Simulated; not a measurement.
Related cells compared by their work function (top / bottom face where they differ).

Cell A: a slab of Cu (fcc, Fm-3m) cut along (111), 7 atoms, hexagonal cell of 2.52 Å (5.5 Å²), symmetry P-3m1 within 0.02 Å, 12.4 Å thick under 16 Å of vacuum, in-plane vectors held at the crystal's; planes from bottom to top: Cu × 7; all atoms within 0.5 Å of the crystal's sites, in a cell too small to show a reconstruction; spin state with PBE: run without spin, k-point mesh 21×21×1.
```
CELL_PARAMETERS angstrom
      2.51915     0.00000     0.00000
      1.25957     2.18165     0.00000
      0.00000     0.00000    28.34126
ATOMIC_POSITIONS crystal
  Cu 0.00000 0.00000 0.28180
  Cu 0.33333 0.33333 0.35474
  Cu 0.66667 0.66667 0.42736
  Cu 0.00000 0.00000 0.50000
  Cu 0.33333 0.33333 0.57264
  Cu 0.66667 0.66667 0.64526
  Cu 0.00000 0.00000 0.71820
```

Cell B: a stack of composition Cu7BN built on Cu (fcc, Fm-3m) (111), with 7 atoms on that crystal's sites, 9 atoms, hexagonal cell of 2.52 Å (5.5 Å²), symmetry P3m1 within 0.02 Å, 15.4 Å thick under 16 Å of vacuum, in-plane vectors held at the crystal's, which may strain the added film; planes from bottom to top: Cu × 7 | BN, in two parts with no bond between them, 3.0 Å apart at the widest; spin state with PBE: run without spin, k-point mesh 21×21×1.
```
Cu7BN
1.0
    2.51915     0.00000     0.00000
    1.25957     2.18165     0.00000
    0.00000     0.00000    31.39634
Cu N B
7 1 1
Direct
  0.00000   0.00000   0.25464
  0.33333   0.33333   0.32048
  0.66667   0.66667   0.38604
  0.00000   0.00000   0.45160
  0.33333   0.33333   0.51716
  0.66667   0.66667   0.58265
  0.00000   0.00000   0.64814
  0.00000   0.00000   0.74476
  0.33333   0.33333   0.74434
```

Plane-wave PAW calculations with the program, its PAW set soft_1, cutoff 420 eV, 500 eV for r2SCAN. The structures are at rest with PBE+D3(BJ), within the held lattices; other levels are single points on them. Neutral cells; Fermi-Dirac smearing of at most 0.10 eV in the solids, energies taken to zero width. The lattices are those relaxed with PBE+D3(BJ) or held as stated, so at other levels the solids can be strained, which adds to the spread. The structures are the rest points that the relaxations reached, not proven lowest. No Hubbard U is applied. Values are for these cell sizes. A dispersion term ran beside these levels; it doesn't touch the electrons. Vacuum level less Fermi level; the slabs are metallic.

Q: What does PBE give for the work function (top / bottom face where they differ) of each cell (eV)?

A: 
| system | PBE |
|---|---|
| A | 4.84 |
| B | 3.76 / 4.85 |

With PBE the top face's value of A exceeds that of B by 1.08 eV.

Q: And at the other levels?

A: 
```
system       r2SCAN
------  -----------
A              4.88
B       3.71 / 4.89
```

With r2SCAN the top face's value of A exceeds that of B by 1.17 eV.
